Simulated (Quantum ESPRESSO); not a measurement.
Quantum ESPRESSO run on the (001) slab of Ag (cut from a parent of space group no. 225; 4 atoms in the cell): self-consistent single point.

Method of the run: PBE, PSlibrary PAW (PBE) pseudopotentials (plane waves; Quantum ESPRESSO 7.5).

The change in words: vacuum of 7 angstrom (first run: 14 Å). Reference geometry:
```yaml
crystal:
  lattice:
    - [2.90653, 0.00000, 0.00000]
    - [0.00000, 2.90653, 0.00000]
    - [0.00000, 0.00000, 20.16570]
  atoms:
    - { symbol: Ag, position: [0.00000, 0.00000, 0.44904] }
    - { symbol: Ag, position: [0.50000, 0.50000, 0.34712] }
    - { symbol: Ag, position: [0.00000, 0.00000, 0.65288] }
    - { symbol: Ag, position: [0.50000, 0.50000, 0.55096] }
```

Reference input (self-consistent single point, DFT, PBE, plane waves, PSlibrary PAW (PBE) pseudopotentials): ecutwfc = 50 Ry; ecutrho = 300 Ry; occupations = smearing; smearing = fd; degauss = 0.0073499 Ry; mixing_mode = local-TF; potentials = {Ag: Ag.pbe-n-kjpaw_psl.1.0.0.UPF}; K_POINTS = automatic 7 7 1 0 0 0; conv_thr = 1e-11 Ry; mixing_beta = 0.5. This run's input differs from it in these lines:

```diff
@@ -10,3 +10,3 @@
  celldm(1) = 5.492540004
- celldm(3) = 6.93807420334
+ celldm(3) = 4.52970263135
  nat = 4
@@ -27,6 +27,6 @@
 ATOMIC_POSITIONS {angstrom}
-Ag    0.000000000    0.000000000    9.055205928
-Ag   -1.453263500    1.453263500    6.999998447
-Ag    0.000000000    0.000000000   13.165701553
-Ag   -1.453263500    1.453263500   11.110494072
+Ag    0.000000000    0.000000000    5.555202552
+Ag   -1.453263500    1.453263500    3.499996817
+Ag    0.000000000    0.000000000    9.665706183
+Ag   -1.453263500    1.453263500    7.610500448
 K_POINTS {automatic}
```

Output (repeated stretches shortened):

```
     Self-consistent Calculation

     iteration #  1     ecut=    50.00 Ry     beta= 0.50

     Threshold (ethr) on eigenvalues was too large:
     Diagonalizing with lowered threshold

     total energy              =   -1421.15680115 Ry
     estimated scf accuracy    <       0.09121907 Ry

     iteration #  2     ecut=    50.00 Ry     beta= 0.50

     total energy              =   -1421.14468121 Ry
     estimated scf accuracy    <       0.04928055 Ry

     iteration #  3     ecut=    50.00 Ry     beta= 0.50

     total energy              =   -1421.14969163 Ry
     estimated scf accuracy    <       0.00501955 Ry

   [... 10 blocks of this kind left out ...]

     iteration # 14     ecut=    50.00 Ry     beta= 0.50

     total energy              =   -1421.15042751 Ry
     estimated scf accuracy    <          1.2E-11 Ry

     iteration # 15     ecut=    50.00 Ry     beta= 0.50
     End of self-consistent calculation

     the Fermi energy is     6.0591 ev

!    total energy              =   -1421.15042750 Ry
     estimated scf accuracy    <          4.3E-12 Ry
     smearing contrib. (-TS)   =      -0.00385459 Ry
     internal energy E=F+TS    =   -1421.14657291 Ry

     convergence has been achieved in  15 iterations

     Forces acting on atoms (cartesian axes, Ry/au):

     atom    1 type  1   force =     0.00000000    0.00000000   -0.00556559
     atom    2 type  1   force =     0.00000000    0.00000000   -0.00011736
     atom    3 type  1   force =     0.00000000    0.00000000    0.00011736
     atom    4 type  1   force =     0.00000000    0.00000000    0.00556559

     Total force =     0.007873     Total SCF correction =     0.000005

          total   stress  (Ry/bohr**3)                   (kbar)     P=      -11.01
  -0.00007710   0.00000000   0.00000000          -11.34        0.00        0.00
   0.00000000  -0.00007710   0.00000000            0.00      -11.34        0.00
   0.00000000   0.00000000  -0.00007030            0.00        0.00      -10.34

   JOB DONE.
```

The run converged in 15 iterations. Against the reference run the free energy drops by 2.3 meV/atom and the largest force moves little (0.144 to 0.143 eV/Å).

The starting cell has typed, rounded lattice constants, without a prior relaxation at this level. The slab is cut from that crystal, and its faces are unrelaxed. Its lattice was rescaled by up to half a per cent.

Cost on one core of a shared machine: roughly 80 s.
